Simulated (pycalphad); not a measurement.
All values are pycalphad results on the COST 507 light-alloy database (1999) (1 atm), not direct measurements. The data set is of 1999 and partly superseded. Phase fractions are per mole of atoms. Diffusion is slow at the low end, where real alloys seldom reach equilibrium.

### Question
Give the equilibrium state of Al-0.27Cu-0.11Mg (at.%) at 425 K.

### Answer
fcc, fraction 0.992, with 0.02 Cu, 0.09 Mg at.%; ALCU_THETA, fraction 0.007, with 33.3 Cu, no Mg at.%; SPHASE, fraction 0.001, with 25.0 Cu, 25.0 Mg at.%.

### Question
Give the equilibrium state of Al-0.27Cu-0.11Mg (at.%) at 525 K.

### Answer
fcc, fraction 0.995, with 0.11 Cu, 0.11 Mg at.%; ALCU_THETA, fraction 0.005, with 33.2 Cu, no Mg at.%.

Database names, with the compositions (at.%) that they take in these runs: ALCU_THETA: Al 67 Cu 33; SPHASE: Al 50 Cu 25 Mg 25. An entry "none" or "no" means that the model of the phase leaves that element out.
